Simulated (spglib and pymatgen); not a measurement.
Film: YPdPb, P-62m (No. 189), a = b = 7.7548 Å, c = 3.9292 Å, α = β = 90.00°, γ = 120.00°.

Substrate: MgO, Fm-3m (No. 225), a = b = c = 4.1940 Å, α = β = γ = 90.00°; face (110).

Q: How well do low-index faces of YPdPb match MgO (110)? Give a small common cell within about 3 % in length and 1 % in angle.

A: Several could match; the one computed here: lattice matching after Zur and McGill, cells up to 250 Å², about 3 % in length and 1 % in angle, strain as put on the film; geometry alone, chemistry at the interface ignored.

```csv
film face,film meshes,substrate meshes,area (Å²),side 1 (Å),side 2 (Å),angle (°),strain 1 (%),strain 2 (%)
(001),none,–,–,–,–,–,–,–
(100),7,17,211.4,8.90,24.09,80.6,+2.3,-2.9
(110),none,–,–,–,–,–,–,–
(101),none,–,–,–,–,–,–,–
```

MgO: Structure: Materials Project mp-1265, relaxed with DFT.

Structure: Materials Project mp-1205369, relaxed with DFT. Analysis: spglib and pymatgen, 0.01 Å.
